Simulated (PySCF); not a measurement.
Gas-phase reaction: 2 SF₂ ⇌ 2 SF + F₂

Energies from PySCF (xtb for GFN2), thermal terms from the rigid-rotor harmonic-oscillator model, ideal gas at 1 bar. The comparison is the NASA 1993 polynomial table, which mixes measured and estimated data. † marks an energy on the PBE0/def2-TZVP geometry and frequencies; other levels use their own. Open shells (unrestricted): SF (multiplicity 2); the rest are closed-shell singlets. GFN2 has no spin-polarisation term. Spin-orbit splitting is ignored; it lowers the true energy and changes the entropy of SF. B3LYP is the form with VWN-RPA correlation. For this reaction the table lies outside the span of B3LYP, CCSD(T), M06-2X, MP2, PBE0, r2SCAN, ωB97M-V, ωB97X-V in their largest bases here; which side is off was not settled. The table's entry may be an old estimate for SF₂, SF (not checked at source).

| level | ΔH°(298 K), kJ |
|---|---|
| table | 619.2 |
| B3LYP/def2-TZVP† | (withheld) |
| GFN2-xTB | (withheld) |
| M06-2X/def2-TZVP† | 611.1 |
| PBE/def2-SVP | 536.7 |
| r2SCAN/def2-TZVP† | (withheld) |

Task: Complete the blanks.

Result: 
- B3LYP/def2-TZVP†, ΔH°(298 K), kJ: 572.4
- GFN2-xTB, ΔH°(298 K), kJ: 559.8
- r2SCAN/def2-TZVP†, ΔH°(298 K), kJ: 587.3
